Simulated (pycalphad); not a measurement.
Source of the numbers: pycalphad with the COST 507 light-alloy database (1999); pressure 1 atm. The database dates from 1999; later assessments differ in places, in temperatures and in the compounds included. Not assessed as a whole: an extrapolation from subsystems, which can miss ternary compounds. Phase fractions are per mole of atoms.

Give the equilibrium state of Mg-8.521Cu-0.9673Cr-0.2823Al (wt.%) at 1150 K.

liquid, fraction 0.995, with 8.6 Cu, 0.01 Cr, 0.25 Al wt.%; bcc, fraction 0.005, with <0.01 Cu, 96.7 Cr, 3.3 Al wt.%.

Give the equilibrium state of Mg-8.521Cu-0.9673Cr-0.2823Al (wt.%) at 800 K.

hcp, fraction 0.725, with 0.11 Cu, 0.01 Cr, 0.06 Al wt.%; liquid, fraction 0.270, with 27.6 Cu, <0.01 Cr, 0.51 Al wt.%; bcc, fraction 0.006, with <0.01 Cu, 92.2 Cr, 7.8 Al wt.%.
